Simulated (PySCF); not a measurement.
Gas-phase reaction: 2 SiHF2 + SiCl2 → 2 SiH + SiF4 + 2 Cl

Computed with PySCF and rigid-rotor harmonic-oscillator thermochemistry at 1 bar. † marks an energy on the PBE0/def2-TZVP geometry and frequencies; other levels use their own. CCSD(T) freezes the core. 6-31G* has spherical d functions here. Open shells (unrestricted): SiHF2 (multiplicity 2), SiH (multiplicity 2, electronic degeneracy 4), Cl (multiplicity 2, electronic degeneracy 6); the rest are closed-shell singlets. Spin-orbit splitting is ignored; it lowers the true energy and changes the entropy of SiH, Cl. SiHF2: computed as isolated molecules; such fragments, hydroxides, amides, oligomers or adducts are transient or little studied in the gas. CCSD(T) isn't extrapolated to the basis-set limit; its ΔH°(298 K) is 614.3 kJ in def2-SVP and 675.8 kJ in def2-TZVPP. The harmonic model lacks anharmonicity and excited electronic states, which grow with temperature; levels with a mode under 35 cm⁻¹ are left out. Warning, large T1 diagnostic: SiH (CCSD(T)/def2-TZVPP†).

ΔH° and ΔS° at 298 K: CCSD(T)/def2-TZVPP† 676 kJ, 191 J/K; HF/6-31G* 461 kJ, 192 J/K; HF/def2-TZVP† 519 kJ, 191 J/K.

Q: With the heat capacities included, give log10 K (1 bar) at 600, 800, 1200, 2000, 2500 K from CCSD(T)/def2-TZVPP†, HF/6-31G*, HF/def2-TZVP†.

A: 
```json
[
 {"T (K)": "600", "CCSD(T)/def2-TZVPP†": "-48.7", "HF/6-31G*": "-29.9", "HF/def2-TZVP†": "-35.0"},
 {"T (K)": "800", "CCSD(T)/def2-TZVPP†": "-33.9", "HF/6-31G*": "-19.7", "HF/def2-TZVP†": "-23.6"},
 {"T (K)": "1200", "CCSD(T)/def2-TZVPP†": "-19.1", "HF/6-31G*": "-9.5", "HF/def2-TZVP†": "-12.2"},
 {"T (K)": "2000", "CCSD(T)/def2-TZVPP†": "-7.2", "HF/6-31G*": "-1.4", "HF/def2-TZVP†": "-3.1"},
 {"T (K)": "2500", "CCSD(T)/def2-TZVPP†": "-3.6", "HF/6-31G*": "1.1", "HF/def2-TZVP†": "-0.3"}
]
```
